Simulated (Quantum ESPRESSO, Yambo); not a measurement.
# Cs2PtC2: DFT and GW levels

```cif
data_C2Cs2Pt
_chemical_formula_sum 'C2 Cs2 Pt1'
_space_group_name_H-M_alt 'P 1'
_space_group_IT_number 1
_cell_length_a 5.70110
_cell_length_b 5.70110
_cell_length_c 5.21268
_cell_angle_alpha 90.000
_cell_angle_beta 90.000
_cell_angle_gamma 120.000
loop_
_space_group_symop_operation_xyz
  'x, y, z'
loop_
_atom_site_label
_atom_site_type_symbol
_atom_site_fract_x
_atom_site_fract_y
_atom_site_fract_z
_atom_site_occupancy
C1 C 0.00000 0.00000 0.37828 1
C2 C 0.00000 0.00000 0.62172 1
Cs1 Cs 0.33333 0.66667 0.27555 1
Cs2 Cs 0.66667 0.33333 0.72445 1
Pt1 Pt 0.00000 0.00000 0.00000 1
```

The geometry is that of Materials Project entry mp-505825, symmetrised and not relaxed again.

Starting point: norm-conserving LDA (Quantum ESPRESSO, 84 Ry, scalar-relativistic). G0W0 in Yambo: 3×3×2 Γ-centred k mesh, bands 5 to 206 and a 7 Ry block in the screening, 206 bands in G with the Bruneval-Gonze terminator, plasmon pole fitted at 27.2 eV.

LDA gap along the band path: 1.16 eV
LDA gap between the mesh's edge points ((0, 0.333, -0.5) → A): 1.17 eV
G0W0 gap between the same points: 2.03 eV
LDA smallest direct gap on the mesh (at A): 1.23 eV
G0W0 direct gap at that point: 2.08 eV

| k point | band | E LDA (eV) | E QP (eV) | shift (eV) | Z |
|---|---|---|---|---|---|
| A | VB | -0.05 | -0.37 | -0.31 | 0.77 |
| A | CB | 1.17 | 1.71 | 0.54 | 0.81 |
| (0, 0.333, -0.5) | VB | 0.00 | -0.31 | -0.31 | 0.77 |
| (0, 0.333, -0.5) | CB | 1.32 | 1.81 | 0.49 | 0.81 |

Energies count from the LDA valence-band maximum.

Nearest settings tried, and what they do to the gap: 160 bands in W, 160 bands in G: +6 meV; 6 Ry block (277 vectors against 327): -11 meV; 3×3×4 mesh: -180 meV. So the settings aren't converged at that level. The k mesh is coarse.

Without spin-orbit coupling, band edges of such heavy elements can be off by tenths of an eV.
